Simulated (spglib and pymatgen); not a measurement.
Na3Hg2 in P4₂/mnm

Space group P4₂/mnm (No. 136); a = b = 8.534 Å, c = 7.185 Å, α = β = γ = 90.00°

```json
[
 {"atom": "Na", "site": "4f", "symmetry": "m.2m", "x": "0.3685", "y": "0.3685", "z": "0.0000"},
 {"atom": "Na", "site": "4g", "symmetry": "m.2m", "x": "0.3162", "y": "0.3162", "z": "0.5000"},
 {"atom": "Na", "site": "4c", "symmetry": "2/m..", "x": "0.0000", "y": "0.5000", "z": "0.0000"},
 {"atom": "Hg", "site": "8j", "symmetry": "..m", "x": "0.1379", "y": "0.1379", "z": "0.2014"}
]
```

All Hg atoms are moved by 0.15 Å along [111], the rest is kept.

Q: Give the symmetry of the changed crystal and its independent sites.

A: Monoclinic, point group m (order 2, from 16), Pearson symbol mS40. Sites in one of the equivalent settings:

Space group Cm (No. 8); a = b = 12.0685 Å, c = 7.1846 Å, α = β = γ = 90.00°

```
atom  site  symmetry       x       y       z
----  ----  --------  ------  ------  ------
Na      2a         m  0.6315  0.0000  0.0000
Na      2a         m  0.3685  0.0000  0.0000
Na      4b         1  0.5000  0.3685  0.5000
Na      4b         1  0.0000  0.1838  0.0000
Na      2a         m  0.8162  0.5000  0.5000
Na      2a         m  0.1838  0.5000  0.5000
Na      4b         1  0.2500  0.2500  0.0000
Na      4b         1  0.2500  0.2500  0.5000
Hg      2a         m  0.1486  0.0000  0.8093
Hg      2a         m  0.3728  0.5000  0.2120
Hg      4b         1  0.0107  0.3621  0.3093
Hg      4b         1  0.0107  0.3621  0.7120
Hg      2a         m  0.3728  0.5000  0.8093
Hg      2a         m  0.1486  0.0000  0.2120
```

The structure is the DFT-relaxed one (GGA, GGA+U or r2SCAN) of Materials Project entry mp-570560. (spglib and pymatgen; tolerance 0.01 Å.)
